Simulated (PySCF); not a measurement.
Gas-phase reaction: 6 CH3 → 3 CH4 + C3H6 (propylene)

Method: PySCF energies plus ideal-gas RRHO corrections (1 bar). 'Table' is the NASA 1993 thermochemical table (part measured, part estimated). † marks an energy on the PBE0/def2-TZVP geometry and frequencies; other levels use their own. CCSD(T) freezes the core. 6-31G* has spherical d functions here. Open shells (unrestricted): CH3 (multiplicity 2); the rest are closed-shell singlets. B3LYP is the form with VWN-RPA correlation. CCSD(T) isn't extrapolated to the basis-set limit; its ΔH°(298 K) is -1056.5 kJ in def2-SVP and -1055.7 kJ in def2-TZVPP. The harmonic model lacks anharmonicity and excited electronic states, which grow with temperature; levels with a mode under 35 cm⁻¹ are left out. Internal rotation in C3H6 (propylene) is treated as a harmonic vibration of one conformer, which makes the entropy rough.

log10 K (1 bar standard state):

```json
[
 {"T (K)": "600", "table": "76.3", "B3LYP/6-31G*": "73.5", "CCSD(T)/def2-TZVPP†": "73.3", "M06-2X/def2-TZVP†": "75.8", "PBE0/def2-SVP†": "74.7"},
 {"T (K)": "1000", "table": "38.0", "B3LYP/6-31G*": "35.9", "CCSD(T)/def2-TZVPP†": "36.0", "M06-2X/def2-TZVP†": "37.5", "PBE0/def2-SVP†": "36.8"},
 {"T (K)": "1200", "table": "28.5", "B3LYP/6-31G*": "26.5", "CCSD(T)/def2-TZVPP†": "26.7", "M06-2X/def2-TZVP†": "27.9", "PBE0/def2-SVP†": "27.4"},
 {"T (K)": "1600", "table": "16.6", "B3LYP/6-31G*": "14.8", "CCSD(T)/def2-TZVPP†": "15.1", "M06-2X/def2-TZVP†": "16.0", "PBE0/def2-SVP†": "15.6"},
 {"T (K)": "1800", "table": "12.7", "B3LYP/6-31G*": "10.9", "CCSD(T)/def2-TZVPP†": "11.2", "M06-2X/def2-TZVP†": "12.0", "PBE0/def2-SVP†": "11.7"}
]
```
Ten kJ in ΔG° is worth 0.87 decades in K at 600 K and 0.29 at 1800 K.
